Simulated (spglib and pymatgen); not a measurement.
Simulated powder pattern, Co Kα, λ = 1.79026 Å (kinematic, ideal powder, no thermal factors, no anomalous dispersion; the 14 strongest lines at most, above 1 %, up to 2θ = 90°):

```json
[
 {"2θ (°)": "20.40", "I/Imax (%)": "9.8"},
 {"2θ (°)": "41.48", "I/Imax (%)": "68"},
 {"2θ (°)": "43.12", "I/Imax (%)": "9.7"},
 {"2θ (°)": "44.38", "I/Imax (%)": "12"},
 {"2θ (°)": "45.00", "I/Imax (%)": "100"},
 {"2θ (°)": "45.41", "I/Imax (%)": "78"},
 {"2θ (°)": "52.69", "I/Imax (%)": "20"},
 {"2θ (°)": "54.07", "I/Imax (%)": "15"},
 {"2θ (°)": "55.14", "I/Imax (%)": "21"},
 {"2θ (°)": "63.04", "I/Imax (%)": "25"},
 {"2θ (°)": "64.68", "I/Imax (%)": "22"},
 {"2θ (°)": "70.06", "I/Imax (%)": "24"},
 {"2θ (°)": "71.59", "I/Imax (%)": "20"},
 {"2θ (°)": "79.82", "I/Imax (%)": "15"}
]
```

### Question
Pick the candidate that matches the pattern.
(A) NaHO, P2₁ (No. 4), a = 3.4259 Å, b = 3.3464 Å, c = 5.2952 Å, α = γ = 90.00°, β = 107.30°
(B) NaHO, Cmcm (No. 63), a = 3.3686 Å, b = 10.9025 Å, c = 3.3531 Å, α = β = γ = 90.00°
(C) NaHO, P2₁/m (No. 11), a = 3.3779 Å, b = 3.3721 Å, c = 5.6069 Å, α = γ = 90.00°, β = 106.10°
(D) NaHO, Pbcm (No. 57), a = 3.1260 Å, b = 5.8671 Å, c = 6.1043 Å, α = β = γ = 90.00°

### Answer
A, NaHO, P2₁ (No. 4), a = 3.4259 Å, b = 3.3464 Å, c = 5.2952 Å, α = γ = 90.00°, β = 107.30°

Other candidates: NaHO, DFT-relaxed, Materials Project mp-23891; NaHO, DFT-relaxed, Materials Project mp-23940; NaHO, DFT-relaxed, Materials Project mp-626778.

Coordinates from mp-626000 of the Materials Project (computed, not measured). Worked out with spglib and pymatgen to 0.01 Å.
